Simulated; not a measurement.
Starting geometry of a relaxation: [Al(Me)2(OSiH3)]+ (intended: bonds 2 Al–C, 1 Al–O, 6 C–H, 3 H–Si, 1 O–Si), torsions set: C2-Al1-C6-H7 = 90 deg, C6-Al1-C2-H3 = 180 deg.

```xyz
14

Al     0.0961     0.4980     0.2856
C      1.6210     1.6567    -0.2739
H      2.1354     1.2581    -1.1544
H      2.3707     1.7527     0.5156
H      1.2934     2.6649    -0.5421
C     -1.1520     0.7760     1.8182
H     -2.0234     1.3624     1.5114
H     -0.6827     1.3086     2.6489
H     -1.5210    -0.1664     2.2322
O     -0.1699    -0.8970    -0.6231
Si    -0.4368    -2.2773    -1.4410
H     -1.6790    -2.8574    -0.9244
H      0.7074    -3.1559    -1.1978
H     -0.5596    -1.9237    -2.8554
```
Charge +1, spin multiplicity 2.

Problem. What does the optimisation end at, by PBE0/def2-TZVP, unrestricted as run?

Solution. After 38 energy evaluations the energy has fallen by 9.13 kcal/mol and the intended bonds are there. The end point (C1): very flat minimum (lowest mode 9 cm⁻¹; its symmetry is not resolved). The set torsions now read 121, -179°.

Final geometry:
Bond lengths (Å): Al1–C2 1.983, Al1–C6 2.095, Al1–O10 1.635, C2–H3 1.095, C2–H4 1.090, C2–H5 1.090, C6–H7 1.092, C6–H8 1.085, C6–H9 1.092, O10–Si11 1.671, Si11–H12 1.481, Si11–H13 1.479, Si11–H14 1.479; angles (°): C2–Al1–C6 106.0, C2–Al1–O10 135.4, C6–Al1–O10 118.6, Al1–C2–H3 101.7, Al1–C2–H4 108.8, Al1–C2–H5 108.9, H3–C2–H4 112.5, H3–C2–H5 112.6, H4–C2–H5 111.8, Al1–C6–H7 97.9, Al1–C6–H8 109.8, Al1–C6–H9 97.9, H7–C6–H8 116.0, H7–C6–H9 115.5, H8–C6–H9 116.0, Al1–O10–Si11 178.9, O10–Si11–H12 107.1, O10–Si11–H13 107.3, O10–Si11–H14 107.3, H12–Si11–H13 111.5, H12–Si11–H14 111.4, H13–Si11–H14 112.0.

At the end point <S²> = 0.76. Bonds are judged by distance (1.2 times the sum of covalent radii, 1.32 for bridging hydrogen, 1.5 where pieces are held stiffly; atoms across a flat four-ring of two O, N, S or halogen bridges, and doubly bridged s-block atoms, are not joined).
